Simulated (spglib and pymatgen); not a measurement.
Space group Pm-3n (No. 223); a = 4.7881 Å, b = 4.7881 Å, c = 4.7881 Å, α = 90.00°, β = 90.00°, γ = 90.00°

| atom | site | symmetry | x | y | z |
|---|---|---|---|---|---|
| V | 6d | -4m.2 | 0.0000 | 0.2500 | 0.5000 |
| Pt | 2a | m-3. | 0.0000 | 0.0000 | 0.0000 |

Expand the sites to the full conventional cell.

8 atoms, in fractional coordinates:

| atom | x | y | z |
|---|---|---|---|
| V | 0.0000 | 0.2500 | 0.5000 |
| V | 0.0000 | 0.7500 | 0.5000 |
| V | 0.2500 | 0.5000 | 0.0000 |
| V | 0.5000 | 0.0000 | 0.2500 |
| V | 0.5000 | 0.0000 | 0.7500 |
| V | 0.7500 | 0.5000 | 0.0000 |
| Pt | 0.0000 | 0.0000 | 0.0000 |
| Pt | 0.5000 | 0.5000 | 0.5000 |

Structure: Materials Project mp-2211, relaxed with DFT. By spglib and pymatgen, symprec 0.01 Å.
